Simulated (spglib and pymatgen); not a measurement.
Rb3Ca2Cl7 in I4/mmm

Space group I4/mmm (No. 139); a = 5.3565 Å, b = 5.3565 Å, c = 27.1766 Å, α = 90.00°, β = 90.00°, γ = 90.00°

```
atom  site  symmetry       x       y       z
----  ----  --------  ------  ------  ------
Rb      4e       4mm  0.0000  0.0000  0.3173
Rb      2b     4/mmm  0.0000  0.0000  0.5000
Ca      4e       4mm  0.0000  0.0000  0.0999
Cl      8g      2mm.  0.0000  0.5000  0.0965
Cl      4e       4mm  0.0000  0.0000  0.1986
Cl      2a     4/mmm  0.0000  0.0000  0.0000
```

The cell is strained by +3 % along [001]; perpendicular directions and fractional coordinates are kept.

### Question
What space group results, and how do the sites split?

### Answer
Tetragonal, point group 4/mmm (order 16, from 16), Pearson symbol tI24. Geometry alone; nothing is said of energy. Sites in one of the equivalent settings:

Space group I4/mmm (No. 139); a = b = 5.357 Å, c = 27.992 Å, α = β = γ = 90.00°

| atom | site | symmetry | x | y | z |
|---|---|---|---|---|---|
| Rb | 4e | 4mm | 0.0000 | 0.0000 | 0.3173 |
| Rb | 2b | 4/mmm | 0.0000 | 0.0000 | 0.5000 |
| Ca | 4e | 4mm | 0.0000 | 0.0000 | 0.0999 |
| Cl | 8g | 2mm. | 0.0000 | 0.5000 | 0.0965 |
| Cl | 4e | 4mm | 0.0000 | 0.0000 | 0.1986 |
| Cl | 2a | 4/mmm | 0.0000 | 0.0000 | 0.0000 |

The structure is the DFT-relaxed one (GGA, GGA+U or r2SCAN) of Materials Project entry mp-1209277. (spglib and pymatgen; tolerance 0.01 Å.)
